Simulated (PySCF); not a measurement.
Gas-phase reaction: 3 Sn(CH3)4 + C6H6 = 3 SnH2 + 6 C3H6 (propylene)

Energies from PySCF, thermal terms from the rigid-rotor harmonic-oscillator model, ideal gas at 1 bar. † marks an energy on the PBE0/def2-TZVP geometry and frequencies; other levels use their own. All species are closed-shell singlets. Sn: scalar-relativistic def2 core potential, no spin-orbit coupling. SnH2: computed as isolated molecules; such fragments, hydroxides, amides, oligomers or adducts are transient or little studied in the gas.

PBE/def2-SVP gives ΔH°(298 K) = 698 kJ.

What do PBE/def2-TZVP†, BLYP/def2-TZVP†, PBE0/def2-TZVP give?

PBE/def2-TZVP†: 746 kJ; BLYP/def2-TZVP†: 566 kJ; PBE0/def2-TZVP: 799 kJ. For scale, ΔH°(298 K) is 698 kJ at this level, 799 kJ at ωB97M-V/def2-TZVP†, and runs from -114 to 951 kJ over the 16 levels computed († marks an energy on the PBE0/def2-TZVP geometry).
